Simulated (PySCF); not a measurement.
Gas-phase reaction: 2 CH3F + C2H2 (acetylene) ⇌ 2 CHF + 2 CH3

Energies from PySCF, thermal terms from the rigid-rotor harmonic-oscillator model, ideal gas at 1 bar. † marks an energy on the PBE0/def2-TZVP geometry and frequencies. MP2 and CCSD(T) freeze the core. Open shells (unrestricted): CH3 (multiplicity 2); the rest are closed-shell singlets. CHF: computed as isolated molecules; such fragments, hydroxides, amides, oligomers or adducts are transient or little studied in the gas. MP2 isn't extrapolated to the basis-set limit. CCSD(T) isn't extrapolated to the basis-set limit.

HF/def2-TZVP† gives ΔH°(298 K) = 643 kJ.

### Question
What do CCSD(T)/def2-SVP†, r2SCAN/def2-TZVP†, MP2/def2-SVP† give?

### Answer
CCSD(T)/def2-SVP†: 798 kJ; r2SCAN/def2-TZVP†: 804 kJ; MP2/def2-SVP†: 858 kJ. For scale, ΔH°(298 K) is 643 kJ at this level, 812 kJ at ωB97M-V/def2-TZVP†, and runs from 630 to 1052 kJ over the 20 levels computed.
